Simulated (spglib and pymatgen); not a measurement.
Space group Pnma (No. 62); a = 7.404 Å, b = 9.089 Å, c = 6.386 Å, α = 90.00°, β = 90.00°, γ = 90.00°

```tsv
atom	site	symmetry	x	y	z
Y	8d	1	0.1725	0.0640	0.1694
Y	4c	.m.	0.0431	0.2500	0.6291
Os	4c	.m.	0.3834	0.2500	0.4654
```

All Y atoms are moved by 0.15 Å along [111], the rest is kept.

Task: Which space group has the crystal after this change?

Result: Triclinic, point group 1 (order 1, from 8), Pearson symbol aP16. (No energy is implied.) Sites in one of the equivalent settings:

Space group P1 (No. 1); a = 6.386 Å, b = 7.404 Å, c = 9.089 Å, α = 90.00°, β = 90.00°, γ = 90.00°

```tsv
atom	site	symmetry	x	y	z
Y	1a	1	0.3418	0.6837	0.0752
Y	1a	1	0.6806	0.3387	0.9473
Y	1a	1	0.8418	0.8387	0.9473
Y	1a	1	0.1806	0.1837	0.0752
Y	1a	1	0.1806	0.1837	0.4473
Y	1a	1	0.8418	0.8387	0.5752
Y	1a	1	0.6806	0.3387	0.5752
Y	1a	1	0.3418	0.6837	0.4473
Y	1a	1	0.8821	0.5544	0.2612
Y	1a	1	0.1404	0.4681	0.7612
Y	1a	1	0.3821	0.9681	0.7612
Y	1a	1	0.6404	0.0544	0.2612
Os	1a	1	0.0346	0.8834	0.2500
Os	1a	1	0.9654	0.1166	0.7500
Os	1a	1	0.5346	0.6166	0.7500
Os	1a	1	0.4654	0.3834	0.2500
```

The structure is the DFT-relaxed one (GGA, GGA+U or r2SCAN) of Materials Project entry mp-1188757. (spglib and pymatgen; tolerance 0.01 Å.)
